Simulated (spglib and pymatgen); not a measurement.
```cif
data_Bi2Ho6Mn
_chemical_formula_sum 'Ho6 Mn1 Bi2'
_space_group_name_H-M_alt 'P-62m'
_space_group_IT_number 189
_space_group_name_Hall 'P -6 -2'
_cell_length_a 8.19278
_cell_length_b 8.19278
_cell_length_c 4.38337
_cell_angle_alpha 90.000
_cell_angle_beta 90.000
_cell_angle_gamma 120.000
loop_
_atom_site_label
_atom_site_type_symbol
_atom_site_symmetry_multiplicity
_atom_site_Wyckoff_symbol
_atom_site_fract_x
_atom_site_fract_y
_atom_site_fract_z
_atom_site_occupancy
Ho1 Ho 3 f 0.00000 0.23588 0.00000 1
Ho2 Ho 3 g 0.39774 0.39774 0.50000 1
Mn1 Mn 1 b 0.00000 0.00000 0.50000 1
Bi1 Bi 2 c 0.33333 0.66667 0.00000 1
```

Problem. Do the factor-group analysis of the Γ-point phonons.

Solution. Point group -6m2, 9 atoms in the primitive cell, 27 modes. Γ = 2A1' + 2A2' + 7E' + A1'' + 4A2'' + 2E''. Acoustic: E' + A2''. IR active: 6E' + 3A2''. Raman active: 2A1' + 6E' + 2E''. Silent: 2A2' + A1''. (Labels as in phonopy's character tables, standard setting.)

Coordinates from mp-23047 of the Materials Project (computed, not measured). Analysis: spglib and pymatgen, 0.01 Å.
